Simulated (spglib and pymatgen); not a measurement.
VCu3Se4: one structure

```yaml
crystal:
  lattice:
    - [5.57517, 0.00000, 0.00000]
    - [0.00000, 5.57517, 0.00000]
    - [0.00000, 0.00000, 5.57517]
  atoms:
    - { symbol: V, position: [0.00000, 0.00000, 0.00000] }
    - { symbol: Cu, position: [0.00000, 0.50000, 0.00000] }
    - { symbol: Cu, position: [0.50000, 0.00000, 0.00000] }
    - { symbol: Cu, position: [0.00000, 0.00000, 0.50000] }
    - { symbol: Se, position: [0.24334, 0.24334, 0.24334] }
    - { symbol: Se, position: [0.24334, 0.75666, 0.75666] }
    - { symbol: Se, position: [0.75666, 0.75666, 0.24334] }
    - { symbol: Se, position: [0.75666, 0.24334, 0.75666] }
```

Q: Convert this structure to an XYZ file.

A: 
```xyz
8
Lattice="5.5752 0.0000 0.0000 0.0000 5.5752 0.0000 0.0000 0.0000 5.5752" Properties=species:S:1:pos:R:3 pbc="T T T"
V      0.0000     0.0000     0.0000
Cu     0.0000     2.7876     0.0000
Cu     2.7876     0.0000     0.0000
Cu     0.0000     0.0000     2.7876
Se     1.3567     1.3567     1.3567
Se     1.3567     4.2185     4.2185
Se     4.2185     4.2185     1.3567
Se     4.2185     1.3567     4.2185
```

The structure is the DFT-relaxed one (GGA, GGA+U or r2SCAN) of Materials Project entry mp-21855. By spglib and pymatgen, symprec 0.01 Å.
